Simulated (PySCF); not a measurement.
Gas-phase reaction: 2 AlCl3.H2O = 2 AlH2Cl + 2 ClO + Cl2

Computed with PySCF and rigid-rotor harmonic-oscillator thermochemistry at 1 bar. † marks an energy on the PBE0/def2-TZVP geometry and frequencies; other levels use their own. Open shells (unrestricted): ClO (multiplicity 2); the rest are closed-shell singlets. Spin-orbit splitting is ignored; it lowers the true energy and changes the entropy of ClO. B3LYP is the form with VWN-RPA correlation. Adducts (AlCl3.H2O) have no counterpoise correction, and HF, PBE, BLYP, B3LYP and PBE0 lack dispersion. AlCl3.H2O, AlH2Cl: computed as isolated molecules; such fragments, hydroxides, amides, oligomers or adducts are transient or little studied in the gas.

| level | ΔH°(298 K), kJ |
|---|---|
| B3LYP/def2-TZVP† | 1709 |
| BLYP/def2-TZVP† | 1617 |
| PBE/def2-SVP | (withheld) |
| PBE/def2-TZVP† | 1693 |
| PBE0/def2-QZVP† | (withheld) |
| r2SCAN/def2-TZVP† | (withheld) |
| LDA/def2-TZVP† | 1853 |
| ωB97M-V/def2-TZVP† | (withheld) |
| ωB97X-V/def2-TZVP† | 1800 |

Problem. Some entries are withheld; supply them.

Solution. 
- PBE/def2-SVP, ΔH°(298 K), kJ: 1800
- PBE0/def2-QZVP†, ΔH°(298 K), kJ: 1783
- r2SCAN/def2-TZVP†, ΔH°(298 K), kJ: 1804
- ωB97M-V/def2-TZVP†, ΔH°(298 K), kJ: 1822
